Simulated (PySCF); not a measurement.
Gas-phase reaction: TiCl4.NH3 + 2 NH + NH3 → Ti(NH2)4 + 2 Cl2

Energies from PySCF, thermal terms from the rigid-rotor harmonic-oscillator model, ideal gas at 1 bar. † marks an energy on the PBE0/def2-TZVP geometry and frequencies; other levels use their own. MP2 and CCSD(T) freeze the core. 6-31G* has spherical d functions here. Open shells (unrestricted): NH (multiplicity 3); the rest are closed-shell singlets. B3LYP is the form with VWN-RPA correlation. Adducts (TiCl4.NH3) have no counterpoise correction, and HF, PBE, BLYP, B3LYP and PBE0 lack dispersion. TiCl4.NH3, Ti(NH2)4: computed as isolated molecules; such fragments, hydroxides, amides, oligomers or adducts are transient or little studied in the gas. MP2 isn't extrapolated to the basis-set limit; its ΔH°(298 K) is 65.2 kJ in def2-SVP and -38.4 kJ in def2-TZVPP. CCSD(T) isn't extrapolated to the basis-set limit. The harmonic model lacks anharmonicity and excited electronic states, which grow with temperature; levels with a mode under 35 cm⁻¹ are left out. Soft modes under 120 cm⁻¹ make the harmonic entropy rough for TiCl4.NH3. Warning, large T1 diagnostic: Ti(NH2)4, TiCl4.NH3 (CCSD(T)/def2-SVP†).

```json
[
 {"level": "B3LYP/6-31G*", "ΔE electronic, kJ": "-40", "ΔH°(298 K), kJ": "-31", "ΔS°(298 K), J/K": "-131", "ΔG°(2000 K), kJ": "204"},
 {"level": "B3LYP/def2-TZVP†", "ΔE electronic, kJ": "-82", "ΔH°(298 K), kJ": "-71", "ΔS°(298 K), J/K": "-133", "ΔG°(2000 K), kJ": "169"},
 {"level": "CCSD(T)/def2-SVP†", "ΔE electronic, kJ": "59", "ΔH°(298 K), kJ": "70", "ΔS°(298 K), J/K": "-133", "ΔG°(2000 K), kJ": "310"},
 {"level": "HF/6-31G*", "ΔE electronic, kJ": "306", "ΔH°(298 K), kJ": "317", "ΔS°(298 K), J/K": "-135", "ΔG°(2000 K), kJ": "564"},
 {"level": "MP2/def2-SVP†", "ΔE electronic, kJ": "54", "ΔH°(298 K), kJ": "65", "ΔS°(298 K), J/K": "-133", "ΔG°(2000 K), kJ": "305"},
 {"level": "PBE/def2-SVP", "ΔE electronic, kJ": "-89", "ΔH°(298 K), kJ": "-79", "ΔS°(298 K), J/K": "-127", "ΔG°(2000 K), kJ": "147"},
 {"level": "PBE0/def2-TZVP", "ΔE electronic, kJ": "-74", "ΔH°(298 K), kJ": "-63", "ΔS°(298 K), J/K": "-133", "ΔG°(2000 K), kJ": "177"},
 {"level": "r2SCAN/def2-TZVP†", "ΔE electronic, kJ": "-31", "ΔH°(298 K), kJ": "-20", "ΔS°(298 K), J/K": "-133", "ΔG°(2000 K), kJ": "220"},
 {"level": "LDA/def2-TZVP†", "ΔE electronic, kJ": "-264", "ΔH°(298 K), kJ": "-253", "ΔS°(298 K), J/K": "-133", "ΔG°(2000 K), kJ": "-13"},
 {"level": "ωB97M-V/def2-TZVP†", "ΔE electronic, kJ": "-91", "ΔH°(298 K), kJ": "-80", "ΔS°(298 K), J/K": "-133", "ΔG°(2000 K), kJ": "160"}
]
```
ΔH° is lowest at LDA/def2-TZVP† and highest at HF/6-31G*. No reference value is set beside these.
